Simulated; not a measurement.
Troubleshooting the program: a failed run on NaMg₆Mo (Amm2, 8 atoms in the cell). The aim is a self-consistent single point with DFT, LDA (PW92), plane waves, default PAW files made with PBE.

Cell that was meant: a = 4.3533 Å, b = 6.2690 Å, c = 6.2690 Å, α = 89.57°, β = 90.00°, γ = 90.00°.

Part of the input:

```yaml
# NaMg6Mo
crystal:
  lattice:
    - [2.30367800, 0.00000000, 0.00000000]
    - [0.00000000, 2.33699500, 2.35446800]
    - [0.00000000, -2.33699500, 2.35446800]
  atoms:
    - { symbol: Na, position: [0.50000000, 0.87052000, 0.87052000] }
    - { symbol: Mg, position: [0.50000000, 0.87785000, 0.37195000] }
```

The program printed (abridged):

```
SCF iter   1: F=—  HF=-17517.564665 eV  |F-HF|=—  |Δ(HF+E_count)|=         —  Δρ=8.99e-1  dr2=4.24e2  ethr=1.77e-3  ⟨swp⟩=10.2  Hψ=9294  notcnv=0
all-band conjugate gradients solve this SCF's bands
preconditioner: auto → LDOS
SCF iter   2: F=—  HF=-17482.805881 eV  |F-HF|=—  |Δ(HF+E_count)|=    3.48e1  S|Δr|=    0.00e0  Δρ=8.95e-1  dr2=1.44e2  ethr=1.77e-3  ⟨swp⟩=10.6  Hψ=9754  notcnv=0  defer=99
   [... lines left out ...]
SCF iter  11: F=—  HF=-17434.040939 eV  |F-HF|=—  |Δ(HF+E_count)|=   1.10e-6  S|Δr|=    0.00e0  Δρ=6.29e-5  dr2=7.13e-7  ethr=7.44e-9  ⟨swp⟩=3.0  Hψ=3181  notcnv=0  defer=65
SCF iter  12: F=—  HF=-17434.040939 eV  |F-HF|=—  |Δ(HF+E_count)|=   1.65e-7  S|Δr|=    0.00e0  Δρ=2.04e-5  dr2=1.00e-7  ethr=1.20e-10  ⟨swp⟩=19.2  Hψ=13242  notcnv=0
SCF iter  13: F=-17434.040939 eV  HF=-17434.040939 eV  |F-HF|=9.49e-9  |Δ(HF+E_count)|=   3.64e-8  S|Δr|=    0.00e0  Δρ=8.21e-6  dr2=1.27e-8  ethr=1.20e-10  ⟨swp⟩=6.9  Hψ=7783  notcnv=0
Error: refused after 13 iterations: one_centre_occupation = 2.59e0 (threshold 2.00e0); read on the Mg atom at site 6 (counted from 0), in its partial waves of l = 2. The loop had accepted its state. The figure is how many electrons the atom's PAW partial-wave expansion lays in one spin orbital inside its sphere. Of a state that the partial waves describe, at an atom whose sphere does not reach far into another's, it is at most what a level can hold: about one, and more with the corrected tetrahedra; the threshold leaves room over one. Most likely the run has filled a ghost state, a level that the dataset's projectors bind and the atom lacks (a dataset that is sound under one [...]
```

**Question.** What is wrong, and how is it fixed?

**Answer.** The fault is this: lattice multiplied by the bohr radius once too often. Bohr and ångström differ by a factor of 1.89; the cell that the program reads is then far too large or far too small. To fix it, give the lengths in the unit that the key or card expects. The run ended without a result after 13 iterations.

An input that runs soundly differs in these lines (not the only fix; some lines may just follow from the change or write a value another way):
```diff
-    - [2.30367800, 0.00000000, 0.00000000]
-    - [0.00000000, 2.33699500, 2.35446800]
-    - [0.00000000, -2.33699500, 2.35446800]
+    - [4.35332000, 0.00000000, 0.00000000]
+    - [0.00000000, 4.41628000, 4.44930000]
+    - [0.00000000, -4.41628000, 4.44930000]
```

With that input, the run converged in 7 iterations: free energy E − TS (on the zero of these files) -17717.1867 eV; Fermi level (on the code's own zero) 6.54 eV; pressure -3.08 GPa; largest force (vector length) 0.220 eV/Å (DFT, LDA (PW92), plane waves, default PAW files made with PBE).

On the sound input: the starting cell comes from a database of computed structures (which also holds hypothetical and non-ambient phases and stackings), without a prior relaxation at this level. Spin polarisation is off. With a pressure of about -3 GPa the cell is away from its equilibrium volume at this level. The program's pressure includes its estimate of the finite-basis (Pulay) stress.
